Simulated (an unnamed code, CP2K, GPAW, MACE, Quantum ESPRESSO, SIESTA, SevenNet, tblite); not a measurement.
# Amorphous SnO2 (72 atoms) in SIESTA, part 2 of 2

How do the settings of SIESTA change the result for amorphous SnO2 (72 atoms)? A plane-wave run serves as the yardstick.

Program: SIESTA 5.4.2; the method stands at each step. Banners, paths, timers and routine set-up lines are dropped from the logs unmarked, and long logs keep their key lines alone; longer cuts are marked. The potentials were converted by us to PSML.

So far. Step 2 (PBE, DZP, shift 0.01 Ry, mesh 500 Ry): Forces lie 30 % from the reference's.

## Step 3: PBE, SZP, shift 0.01 Ry, mesh 500 Ry

Method: Kohn-Sham DFT, PBE, PseudoDojo 0.4.1 norm-conserving pseudopotentials (converted to PSML), numerical atomic orbitals (SZP), diagonalisation.

input.fdf reads:

```
SystemLabel cell
NumberOfAtoms 72
NumberOfSpecies 2
%block ChemicalSpeciesLabel
  1 50 Sn
  2 8 O
%endblock ChemicalSpeciesLabel
LatticeConstant 1.0 Ang
%block LatticeVectors
  9.85089 0.00000 0.00000
  0.00000 9.85089 0.00000
  0.00000 0.00000 9.85089
%endblock LatticeVectors
PAO.BasisSize SZP
PAO.EnergyShift 0.01 Ry
XC.Functional GGA
XC.Authors PBE
MeshCutoff 500 Ry
%block kgrid_Monkhorst_Pack
  1 0 0 0.0
  0 1 0 0.0
  0 0 1 0.0
%endblock kgrid_Monkhorst_Pack
SolutionMethod diagon
OccupationFunction FD
ElectronicTemperature 580 K
SCF.Mixer.Method Pulay
SCF.Mixer.Weight 0.15
SCF.Mixer.History 8
SCF.Mix Hamiltonian
MaxSCFIterations 300
SCF.DM.Tolerance 1e-04
SCF.H.Tolerance 1.0e-3 eV
WriteForces T
Write.HirshfeldPop T
Write.VoronoiPop T
Write.DM F
Write.H F
XML.Write F
AtomicCoordinatesFormat Fractional
%block AtomicCoordinatesAndAtomicSpecies
[... 72 atom lines left out: the same atoms as in the first run ...]
%endblock AtomicCoordinatesAndAtomicSpecies
```

The run is started by

```sh
OMP_NUM_THREADS=1 mpirun -np 2 siesta < input.fdf > output.txt
```

Output:

```text
Version         : 5.4.2
reinit: System Name:
reinit: System Label: cell
initatom: Reading input for the pseudopotentials and atomic orbitals ----------
Species number:   1 Atomic number:   50 Label: Sn
Species number:   2 Atomic number:    8 Label: O
Ground state valence configuration (from tables):   5s02  5p02  5d00  4f00
Ground state valence configuration (from tables):   2s02  2p04  3d00  4f00
---- Processing specs for species: Sn
GGA--PBE XC_GGA_X_PBE--XC_GGA_C_PBE pb
Semicore shell(s) with 10 electrons included in the valence for Sn
---- Processing specs for species: O
GGA--PBE XC_GGA_X_PBE--XC_GGA_C_PBE pb
Semicore shell(s): 4d
Fallback to non-perturbative polarization scheme for Sn
Please see the manual if this is not desired in principle
[... lines left out ...]
Total number of electrons:   624.000000
[... lines left out ...]
stepf: Fermi-Dirac step function
        iscf     Eharris(eV)        E_KS(eV)     FreeEng(eV)     dDmax    Ef(eV) dHmax(eV)
[... lines left out ...]
SCF Convergence by DM+H criterion
[... lines left out ...]
SCF cycle converged after 19 iterations
[... lines left out ...]
   Max    2.583145
[... lines left out ...]
   Max    2.583145    constrained
Stress tensor Voigt[x,y,z,yz,xz,xy] (kbar):     -145.53     -153.79     -164.92        9.51       -2.53       -2.20
[... lines left out ...]
siesta: DEna    =       142.590748
siesta: DUscf   =        43.300768
siesta: Ex      =    -18766.842651
siesta: Ec      =     -1168.322631
siesta: Exc     =    -19935.165282
siesta: Eharris =    -72998.702879
siesta: Etot    =    -72998.702863
siesta: FreeEng =    -72998.797730
siesta: Final energy (eV):
siesta:  Band Struct. =  -11298.747752
siesta:       Kinetic =   45779.239680
siesta:       Hartree =   19491.632998
siesta:         Exch. =  -18766.842651
siesta:         Corr. =   -1168.322631
siesta:   Exch.-corr. =  -19935.165282
siesta:  Ion-electron =  -81648.078227
siesta:       Ion-ion =  -36686.332032
siesta:         Total =  -72998.702863
siesta:         Fermi =      -5.526544
siesta: Stress tensor (static) (eV/Ang**3):
siesta:    -0.090833   -0.001371   -0.001576
siesta:    -0.001371   -0.095990    0.005935
siesta:    -0.001576    0.005935   -0.102938
siesta: Cell volume =        955.930698 Ang**3
siesta: Pressure (static):
siesta:                Solid            Molecule  Units
siesta:           0.00105196          0.00068240  Ry/Bohr**3
siesta:           0.09658685          0.06265516  eV/Ang**3
siesta:         154.74918667        100.38463652  kBar
    Orbital volume contribution        =          26.965669 eV
    (Free)E + p_basis*V_orbitals       =      -72971.832061 eV
    (Free)Eharris+ p_basis*V_orbitals  =      -72971.832076 eV
Hirshfeld Atomic Populations:
Atom #   charge [q] valence [e]  Species
     1     0.585816   13.414184  Sn
     2     0.573462   13.426538  Sn
     3     0.599735   13.400265  Sn
[...]
25    -0.277308    6.277308  O
    26    -0.299992    6.299992  O
    27    -0.238275    6.238275  O
[...]
--------------------
 Total    -0.000019
Voronoi Atomic Populations:
Atom #   charge [q] valence [e]  Species
[...]
23     0.665303   13.334697  Sn
    24     0.626664   13.373336  Sn
[...]
71    -0.250273    6.250273  O
    72    -0.269343    6.269343  O
--------------------
 Total    -0.000019
```

Compared with the plane-wave run:

```yaml
r_m_s_force_component: 0.8445 eV/Å
r_m_s_difference_of_force_components: 246.6 meV/Å
longest_difference_of_force_vectors: 1130 meV/Å
force_difference_over_r_m_s_force: 36.6 %
slope_of_forces_against_the_reference_s: 1.218
correlation_of_force_components: 0.9722
pressure: 15.47 GPa
pressure_difference: 7.426 GPa
```

This is a coarse setting, run to see what it loses.

Against the first run (30 %), the force difference from the reference is 37 %, with 768 basis functions against 1056: the smaller basis costs accuracy.

## Step 4: Another try, on a changed input

input.fdf: that of step 3 with these lines changed.

```diff
@@ -13,3 +13,3 @@
 %endblock LatticeVectors
-PAO.BasisSize SZP
+PAO.BasisSize DZP
 PAO.EnergyShift 0.01 Ry
@@ -17,3 +17,3 @@
 XC.Authors PBE
-MeshCutoff 500 Ry
+MeshCutoff 500
 %block kgrid_Monkhorst_Pack
@@ -30,3 +30,3 @@
 SCF.Mix Hamiltonian
-MaxSCFIterations 300
+MaxSCFIterations 60
 SCF.DM.Tolerance 1e-04
```

Output:

```text
Version         : 5.4.2
reinit: System Name:
reinit: System Label: cell
initatom: Reading input for the pseudopotentials and atomic orbitals ----------
Species number:   1 Atomic number:   50 Label: Sn
Species number:   2 Atomic number:    8 Label: O
Ground state valence configuration (from tables):   5s02  5p02  5d00  4f00
Ground state valence configuration (from tables):   2s02  2p04  3d00  4f00
---- Processing specs for species: Sn
GGA--PBE XC_GGA_X_PBE--XC_GGA_C_PBE pb
Semicore shell(s) with 10 electrons included in the valence for Sn
---- Processing specs for species: O
GGA--PBE XC_GGA_X_PBE--XC_GGA_C_PBE pb
Semicore shell(s): 4d
Fallback to non-perturbative polarization scheme for Sn
Please see the manual if this is not desired in principle
Sn pseudopotential only contains V_ls up to l=2 -- lmxkb reset.
O pseudopotential only contains V_ls up to l=2 -- lmxkb reset.
Using PAO.SplitTailNorm
%block ChemicalSpeciesLabel
    1   50 Sn                      # Species index, atomic number, species label
    2    8 O                       # Species index, atomic number, species label
%endblock ChemicalSpeciesLabel
%block PAO.Basis                 # Define Basis set
Sn                    4                    # Species label, number of l-shells
 n=5   0   2                         # n, l, Nzeta
   5.669      4.110
   1.000      1.000
 n=5   1   2                         # n, l, Nzeta
   7.445      5.490
[...]
n=4   2   1                         # n, l, Nzeta
   3.320
   1.000
 n=5   2   1                         # n, l, Nzeta
   7.445
   1.000
O                     2                    # Species label, number of l-shells
 n=2   0   2                         # n, l, Nzeta
[...]
n=2   1   2 P   1                   # n, l, Nzeta, Polarization, NzetaPol
   4.300      2.782
   1.000      1.000
%endblock PAO.Basis
coor:   Atomic-coordinates input format  =     Fractional
siesta: System type = bulk
initatomlists: Number of atoms, orbitals, and projectors:     72  1056  1056
siesta: ******************** Simulation parameters ****************************
*************************************************************
ERROR
FDF module: fdf_physical:  no unit specified for MeshCutoff
     File: fdf.F90
     Line:  2144
*************************************************************
Note: The following floating-point exceptions are signalling: IEEE_INVALID_FLAG IEEE_OVERFLOW_FLAG
STOP Stopping Program
```

The program stopped at the start. The fault in the input: a unit left out (MeshCutoff 500 Ry written as MeshCutoff 500).

## Step 5: The ladder

Differences are against the plane-wave reference, forces as r.m.s. over components; share is that over the reference's r.m.s. force, slope the least-squares factor from reference forces to these. Total energies of different programs have different zeros and aren't compared.

```csv
run,"Δ force, r.m.s. (meV/Å)",share (%),slope,Δ pressure (GPa)
reference,-,-,-,-
"SIESTA PBE, DZP, shift 0.01 Ry, mesh 500 Ry",201,29.8,1.179,5.59
"SIESTA PBE, SZP, shift 0.01 Ry, mesh 500 Ry (coarse)",247,36.6,1.218,7.43
```

Rows marked coarse were listed beforehand as settings not expected to be converged; some can still land near the reference.

## Step 6: Outcome

- nearest in forces: SIESTA PBE, DZP, shift 0.01 Ry, mesh 500 Ry, 30 %

**Reading.** The PBE run in local orbitals, coarse settings apart, differs by 30 % (SIESTA PBE, DZP, shift 0.01 Ry, mesh 500 Ry); basis, grid and potentials can all enter. Runs with settings chosen to be coarse differ by 37 % (SIESTA PBE, SZP, shift 0.01 Ry, mesh 500 Ry), their programs' other errors included. SIESTA PBE, SZP, shift 0.01 Ry, mesh 500 Ry stiffens the forces by a factor of 1.22 while following their directions (correlation 0.972); the slopes of the 2 SIESTA runs lie between 1.18 and 1.22. In pressure, SIESTA PBE, SZP, shift 0.01 Ry, mesh 500 Ry misses by +7.4 GPa, at the same functional. The quench rate of 50 K/ps is many orders above laboratory rates, so the cell is likely richer in defects and strain than a real sample. The network of bonds at the start is that of the classical potential that made the cell, and needn't be the one that DFT or experiment would give. The electronic-structure runs sample only Γ, in a cell whose shortest periodic width is 10 Å.

[Also dropped from logs without a mark: logging warnings of Python, and SIESTA's first energy breakdown and zero terms.]

[Logs are printed without paths, hosts, clocks, repeated set-up lines and the standing remarks that a program may print on its own settings, such as how far it seeks lower states.]

[Hosts, paths, dates, database ids (printed as entryN), source tags and the programs' standing remarks are cut or masked in the printed files.]

[This study's Quantum ESPRESSO runs used version 7.5.]
